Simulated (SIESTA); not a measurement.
Worked example: self-consistent single point of Na₂S (P1, 3 atoms in the cell) in SIESTA.

Level of theory: SIESTA with GGA PBE, numerical atomic orbitals DZP, PseudoDojo PBE standard norm-conserving potentials (rewritten from UPF to PSML).

The change in words: atoms moved at random. Reference geometry:
```xyz
3
Lattice="0.0000 3.3321 3.3321 3.3321 0.0000 3.3321 3.3321 3.3321 0.0000" Properties=species:S:1:pos:R:3 pbc="T T T"
Na     1.6661     1.6661     1.6661
Na     4.9982     4.9982     4.9982
S      0.0000     0.0000     0.0000
```

Reference input (self-consistent single point, DFT, GGA PBE, numerical atomic orbitals DZP, PseudoDojo PBE standard norm-conserving potentials (rewritten from UPF to PSML)): XC.functional = GGA; XC.authors = PBE; potentials = PseudoDojo PBE standard; PAO.BasisSize = DZP; PAO.EnergyShift = 0.01 Ry; MeshCutoff = 400 Ry; kgrid.MonkhorstPack = 6 6 6; OccupationFunction = FD; ElectronicTemperature = 0.02 eV; MaxSCFIterations = 150; SCF.Mixer.Method = Broyden; SCF.Mixer.Weight = 0.1. This run's input differs from it in these lines:

```diff
@@ -18,5 +18,5 @@
 %block AtomicCoordinatesAndAtomicSpecies
-     1.666065000    1.666065000    1.666065000  1
-     4.998195000    4.998195000    4.998195000  1
-     0.000000000    0.000000000    0.000000000  2
+     1.636432368    1.672149469    1.675338318  1
+     5.025588441    4.985149711    4.986659166  1
+     0.002242523    0.006960820    0.002265848  2
 %endblock AtomicCoordinatesAndAtomicSpecies
```

Output (repeated stretches shortened):

```
        iscf     Eharris(eV)        E_KS(eV)     FreeEng(eV)     dDmax    Ef(eV) dHmax(eV)
   scf:    1    -2789.527744    -2788.306288    -2788.306288  0.760840 -6.017537  3.570947
   scf:    2    -2788.736212    -2788.529286    -2788.529286  0.022556 -6.209031  2.784640
   scf:    3    -2788.974138    -2788.860742    -2788.860742  0.077465 -5.067247  0.876686
   scf:    4    -2788.874713    -2788.869742    -2788.869742  0.012577 -5.239211  0.569811
   scf:    5    -2788.875336    -2788.872974    -2788.872974  0.017047 -5.506114  0.031603
   scf:    6    -2788.873083    -2788.873034    -2788.873034  0.001233 -5.508875  0.010778
   scf:    7    -2788.873083    -2788.873060    -2788.873060  0.004166 -5.501513  0.002246
   scf:    8    -2788.873061    -2788.873061    -2788.873061  0.000762 -5.499549  0.000241
   scf:    9    -2788.873061    -2788.873061    -2788.873061  0.000011 -5.499526  0.000245
SCF Convergence by DM+H criterion
max |DM_out - DM_in|         :     0.0000110675
max |H_out - H_in|      (eV) :     0.0002454893
SCF cycle converged after 9 iterations

Using DM_out to compute the final energy and forces

siesta: E_KS(eV) =            -2788.8731

siesta: E_KS - E_eggbox =     -2788.8731

siesta: Atomic forces (eV/Ang):
     1    0.110509   -0.016765   -0.031477
     2   -0.096560    0.052064    0.043321
     3   -0.007366   -0.026671   -0.009798
   Tot    0.006582    0.008628    0.002047
   Max    0.110509
   Res    0.056033    sqrt( Sum f_i^2 / 3N )
   Max    0.110509    constrained

Stress tensor Voigt[x,y,z,yz,xz,xy] (kbar):       18.47       18.60       18.58       -1.13        0.13        0.18
(Free)E + p*V (eV/cell)    -2789.7297
Target enthalpy (eV/cell)    -2788.8731

   [... lines left out ...]
siesta: FreeEng =     -2788.873061
   [... lines left out ...]
siesta:     0.011529    0.000115    0.000082
siesta:     0.000115    0.011610   -0.000708
siesta:     0.000082   -0.000708    0.011594

siesta: Cell volume =         73.993881 Ang**3

siesta: Pressure (static):
siesta:                Solid            Molecule  Units
siesta:          -0.00012610         -0.00012864  Ry/Bohr**3
siesta:          -0.01157762         -0.01181104  eV/Ang**3
siesta:         -18.54939252        -18.92337217  kBar
```

The run converged in 9 iterations. Against the reference run the free energy rises by 1.9 meV/atom, the pressure stays at -1.85 GPa, the largest force goes from 0.000 to 0.118 eV/Å and the gap on the mesh goes from 2.298 to 2.276 eV.

The starting cell has typed, rounded lattice constants, without a prior relaxation at this level. Its lattice was rescaled by a random factor within 2.5 % of one. For this run, on top of that: atoms moved at random. Values carry the incompleteness of an atom-centred basis.
